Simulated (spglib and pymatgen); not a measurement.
SmGd3 in P6₃/mmc

Space group P6₃/mmc (No. 194); a = b = 7.3236 Å, c = 5.9116 Å, α = β = 90.00°, γ = 120.00°

```json
[
 {"atom": "Sm", "site": "2d", "symmetry": "-6m2", "x": "0.6667", "y": "0.3333", "z": "0.2500"},
 {"atom": "Gd", "site": "6h", "symmetry": "mm2", "x": "0.1656", "y": "0.3312", "z": "0.2500"}
]
```

Problem. Describe the stacking of atomic layers parallel to (110) and the surface mesh of an ideal cut.

Solution. Surface mesh 5.912 Å × 12.685 Å, angle 90.0°, area 74.99 Å². The stacking repeats (up to a lateral shift) every 3.662 Å. Layers (atoms within 0.1 Å grouped), per mesh:

```
layer  height (Å)    atoms  gap to next (Å)
-----  ----------  -------  ---------------
1            0.01      Gd4             1.83
2            1.84  Sm2 Gd2             1.83
```

Coordinates from mp-1005761 of the Materials Project (computed, not measured). By spglib and pymatgen, symprec 0.01 Å.
